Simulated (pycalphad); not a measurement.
**Effect of Cu content in Al-Cu**

Computed with pycalphad from the COST 507 light-alloy database (1999), at 1 atm. The data set is of 1999 and partly superseded. Phase fractions are per mole of atoms.

```csv
alloy,liquidus (K),first solid,solidus (K),phases at 700 K
Al-22.48Cu (at.%),845,ALCU_THETA,821,"ALCU_THETA 0.68, FCC_A1 0.32"
Al-67.43Cu (at.%),(withheld),(withheld),(withheld),(withheld)
Al-89.9Cu (at.%),1347,FCC_A1,1344,FCC_A1 1.00
```

Q: What belongs in the gaps?

A: 
- Al-67.43Cu (at.%), liquidus (K): 1293
- Al-67.43Cu (at.%), first solid: GAMMA_H
- Al-67.43Cu (at.%), solidus (K): 1261
- Al-67.43Cu (at.%), phases at 700 K: GAMMA_D83 1.00

Database names, with the compositions (at.%) that they take in these runs: ALCU_THETA: Al 67 Cu 32; GAMMA_H: Cu 67 Al 33; GAMMA_D83: Cu 67 Al 33. FCC_A1 is fcc.
